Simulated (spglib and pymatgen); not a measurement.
SmAlGa: a form to analyse

A powder of SmAlGa is hexagonal.

Simulated powder pattern, Mo Kα, λ = 0.71073 Å (kinematic, ideal powder, no thermal factors, no anomalous dispersion; the 18 strongest lines at most, above 1 %, up to 2θ = 45°):

```tsv
2θ (°)	I/Imax (%)
11.02	27
14.64	100
19.15	37
19.29	12
22.15	4.6
22.27	9.1
24.19	26
27.31	27
31.04	24
31.21	12
33.49	7.0
35.44	4.5
36.88	6.8
38.94	8.3
41.75	8.8
41.88	8.7
43.74	5.5
43.93	5.4
```

### Question
Index the lines and give the lattice centring and cell parameters.

### Answer
Centring P, a = b = 4.272 Å, c = 4.243 Å, α = β = 90.00°, γ = 120.00°. Lines: 11.02° (1 0 -1 0), 14.64° (1 0 -1 1), 19.15° (1 1 -2 0), 19.29° (0002), 22.15° (2 0 -2 0), 22.27° (1 0 -1 2), 24.19° (2 0 -2 1), 27.31° (1 1 -2 2), 31.04° (2 1 -3 1), 31.21° (1 0 -1 3), 33.49° (3 0 -3 0), 35.44° (2 1 -3 2), 36.88° (2 0 -2 3), 38.94° (3 0 -3 2), 41.75° (3 1 -4 1), 41.88° (2 1 -3 3), 43.74° (2 2 -4 2), 43.93° (1 1 -2 4). The structure behind the pattern has space group P-6m2 (No. 187); the lines alone need not fix it.

Coordinates from mp-1219103 of the Materials Project (computed, not measured). Worked out with spglib and pymatgen to 0.01 Å.
